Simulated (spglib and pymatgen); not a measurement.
```cif
data_Cd2Cu4Y4
_chemical_formula_sum 'Y4 Cd2 Cu4'
_space_group_name_H-M_alt 'P4/mbm'
_space_group_IT_number 127
_space_group_name_Hall '-P 4 2ab'
_cell_length_a 7.47171
_cell_length_b 7.47171
_cell_length_c 3.76936
_cell_angle_alpha 90.000
_cell_angle_beta 90.000
_cell_angle_gamma 90.000
loop_
_atom_site_label
_atom_site_type_symbol
_atom_site_symmetry_multiplicity
_atom_site_Wyckoff_symbol
_atom_site_fract_x
_atom_site_fract_y
_atom_site_fract_z
_atom_site_occupancy
Y1 Y 4 h 0.17590 0.32410 0.50000 1
Cd1 Cd 2 a 0.00000 0.00000 0.00000 1
Cu1 Cu 4 g 0.38136 0.11864 0.00000 1
```

List the strongest reflections for Co Kα radiation (λ = 1.79026 Å).

Simulated powder pattern, Co Kα, λ = 1.79026 Å (kinematic, ideal powder, no thermal factors, no anomalous dispersion; the 30 strongest lines at most, above 1 %, up to 2θ = 90°):

```json
[
 {"2θ (°)": "27.48", "I/Imax (%)": "4.1", "hkl": "(001)"},
 {"2θ (°)": "31.08", "I/Imax (%)": "2.8", "hkl": "(210)"},
 {"2θ (°)": "33.92", "I/Imax (%)": "10", "hkl": "(111)"},
 {"2θ (°)": "39.43", "I/Imax (%)": "65", "hkl": "(201)"},
 {"2θ (°)": "39.61", "I/Imax (%)": "19", "hkl": "(220)"},
 {"2θ (°)": "41.95", "I/Imax (%)": "100", "hkl": "(211)"},
 {"2θ (°)": "44.52", "I/Imax (%)": "56", "hkl": "(310)"},
 {"2θ (°)": "48.89", "I/Imax (%)": "1.7", "hkl": "(221)"},
 {"2θ (°)": "51.18", "I/Imax (%)": "10", "hkl": "(320)"},
 {"2θ (°)": "53.12", "I/Imax (%)": "9.5", "hkl": "(311)"},
 {"2θ (°)": "56.71", "I/Imax (%)": "20", "hkl": "(002)"},
 {"2θ (°)": "57.27", "I/Imax (%)": "1.1", "hkl": "(400)"},
 {"2θ (°)": "59.07", "I/Imax (%)": "5.0", "hkl": "(321)"},
 {"2θ (°)": "59.20", "I/Imax (%)": "11", "hkl": "(410)"},
 {"2θ (°)": "61.10", "I/Imax (%)": "2.2", "hkl": "(330)"},
 {"2θ (°)": "64.79", "I/Imax (%)": "5.0", "hkl": "(420)"},
 {"2θ (°)": "66.47", "I/Imax (%)": "10", "hkl": "(411)"},
 {"2θ (°)": "68.25", "I/Imax (%)": "14", "hkl": "(331)"},
 {"2θ (°)": "71.39", "I/Imax (%)": "6.8", "hkl": "(222)"},
 {"2θ (°)": "71.75", "I/Imax (%)": "2.1", "hkl": "(421)"},
 {"2θ (°)": "74.82", "I/Imax (%)": "24", "hkl": "(312)"},
 {"2θ (°)": "75.31", "I/Imax (%)": "3.4", "hkl": "(510)"},
 {"2θ (°)": "79.88", "I/Imax (%)": "5.3", "hkl": "(322)"},
 {"2θ (°)": "81.90", "I/Imax (%)": "19", "hkl": "(511)"},
 {"2θ (°)": "85.33", "I/Imax (%)": "4.5", "hkl": "(440)"},
 {"2θ (°)": "86.51", "I/Imax (%)": "7.6", "hkl": "(412)"},
 {"2θ (°)": "86.86", "I/Imax (%)": "7.8", "hkl": "(521)"},
 {"2θ (°)": "88.16", "I/Imax (%)": "1.7", "hkl": "(332)"},
 {"2θ (°)": "88.62", "I/Imax (%)": "3.9", "hkl": "(530)"}
]
```

Coordinates from mp-1205864 of the Materials Project (computed, not measured). By spglib and pymatgen, symprec 0.01 Å.
